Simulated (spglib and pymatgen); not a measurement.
**Yb$_{2}$Cu$_{3}$Te$_{4}$(ClO$_{3}$)$_{4}$ in P-1**

Space group P-1 (No. 2); a = 5.5694 Å, b = 8.1220 Å, c = 9.7253 Å, α = 80.00°, β = 88.06°, γ = 75.12°

```tsv
atom	site	symmetry	x	y	z
Yb	2i	1	0.3105	0.8295	0.0099
Cu	2i	1	0.6036	0.4036	0.3011
Cu	1c	-1	0.0000	0.5000	0.0000
Te	2i	1	0.1720	0.1633	0.2353
Te	2i	1	0.1981	0.2427	0.7559
Cl	2i	1	0.2533	0.4547	0.4187
Cl	2i	1	0.7214	0.1438	0.4252
O	2i	1	0.4261	0.0510	0.8585
O	2i	1	0.8682	0.3547	0.1790
O	2i	1	0.0526	0.0197	0.1373
O	2i	1	0.3249	0.3053	0.1015
O	2i	1	0.0297	0.6747	0.1054
O	2i	1	0.5532	0.6360	0.2194
```

**Question.** How many optical modes are there at Γ, of which symmetry, and which show in IR and Raman spectra?

**Answer.** Point group -1, 25 atoms in the primitive cell, 75 modes. Γ = 36Ag + 39Au. Acoustic: 3Au. IR active: 36Au. Raman active: 36Ag. Silent: none. (Labels as in phonopy's character tables, standard setting.)

The structure is the DFT-relaxed one (GGA, GGA+U or r2SCAN) of Materials Project entry mp-1191603. (spglib and pymatgen; tolerance 0.01 Å.)
